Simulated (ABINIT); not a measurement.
An input for ABINIT 10.8.3 (GaP (F-43m)):

```
acell 3*1.0 Angstrom
rprim 
  0.000000000000 2.725250000000 2.725250000000
  2.725250000000 0.000000000000 2.725250000000
  2.725250000000 2.725250000000 0.000000000000
ntypat 2
znucl 31 15
natom 2
typat 1 2
xred 
  0.000000000000 0.000000000000 0.000000000000
  0.250000000000 0.250000000000 0.250000000000
pp_dirpath "pseudos"
pseudos "Ga.upf, P.upf"
ecut 45
iscf -2
irdden 1
kptopt 0
nkpt 50
kpt 
  0.00000000 0.00000000 0.00000000
  -0.06250000 -0.06250000 0.00000000
  -0.12500000 -0.12500000 0.00000000
  -0.18750000 -0.18750000 0.00000000
  -0.25000000 -0.25000000 0.00000000
  -0.31250000 -0.31250000 0.00000000
  -0.37500000 -0.37500000 0.00000000
  -0.43750000 -0.43750000 0.00000000
  -0.50000000 -0.50000000 0.00000000
  -0.48437500 -0.48437500 0.03125000
  -0.46875000 -0.46875000 0.06250000
  -0.45312500 -0.45312500 0.09375000
  -0.43750000 -0.43750000 0.12500000
  -0.42187500 -0.42187500 0.15625000
  -0.40625000 -0.40625000 0.18750000
  -0.39062500 -0.39062500 0.21875000
  -0.37500000 -0.37500000 0.25000000
  -0.37500000 0.00000000 0.37500000
  -0.32812500 0.00000000 0.32812500
  -0.28125000 0.00000000 0.28125000
  -0.23437500 0.00000000 0.23437500
  -0.18750000 0.00000000 0.18750000
  -0.14062500 0.00000000 0.14062500
  -0.09375000 0.00000000 0.09375000
  -0.04687500 0.00000000 0.04687500
  0.00000000 0.00000000 0.00000000
  0.00000000 0.00000000 0.06250000
  0.00000000 0.00000000 0.12500000
  0.00000000 0.00000000 0.18750000
  0.00000000 0.00000000 0.25000000
  0.00000000 0.00000000 0.31250000
  0.00000000 0.00000000 0.37500000
  0.00000000 0.00000000 0.43750000
  -0.00000000 -0.00000000 0.50000000
  -0.06250000 -0.03125000 0.46875000
  -0.12500000 -0.06250000 0.43750000
  -0.18750000 -0.09375000 0.40625000
  -0.25000000 -0.12500000 0.37500000
  -0.31250000 -0.15625000 0.34375000
  -0.37500000 -0.18750000 0.31250000
  -0.43750000 -0.21875000 0.28125000
  -0.50000000 -0.25000000 0.25000000
  -0.50000000 -0.28125000 0.21875000
  -0.50000000 -0.31250000 0.18750000
  -0.50000000 -0.34375000 0.15625000
  -0.50000000 -0.37500000 0.12500000
  -0.50000000 -0.40625000 0.09375000
  -0.50000000 -0.43750000 0.06250000
  -0.50000000 -0.46875000 0.03125000
  -0.50000000 -0.50000000 0.00000000
istwfk *1
nband 20
nbdbuf 2
tolwfr 1e-08
nstep 40
prtwf 0
prtvol 0
indata_prefix "in"
outdata_prefix "out"
tmpdata_prefix "tmp"
```

```sh
OMP_NUM_THREADS=1 mpirun -n 4 abinit run.abi > log
```

Question: Estimate wall time and host memory on 4 MPI ranks of Arm Neoverse V1, shared host.

It took 22 s; on shared hardware allow 11 s to 44 s. Peak host memory was 0.31 GiB.

[Paths, hosts, dates, memory and timing lines, banners, echoed tables and standing remarks are left out of the program output.]

[Logs are printed without paths, hosts, clocks, repeated set-up lines and the standing remarks that a program may print on its own settings, such as how far it seeks lower states.]

[Runs of the session that timed out or met a known fault of the program may be left out.]

[Hosts, paths, dates, database ids (printed as entryN), source tags and the programs' standing remarks are cut or masked in the printed files.]

[G0W0 gaps are taken among the corrected bands and points alone; a level outside them can change the order at an edge.]

[Where the unnamed code stands beside ABINIT at settings called matched, ABINIT's density can come from a denser mesh and the files from another edition; pairs whose starting gaps differed by over 0.03 eV were left out, so agreement reads better than it is.]
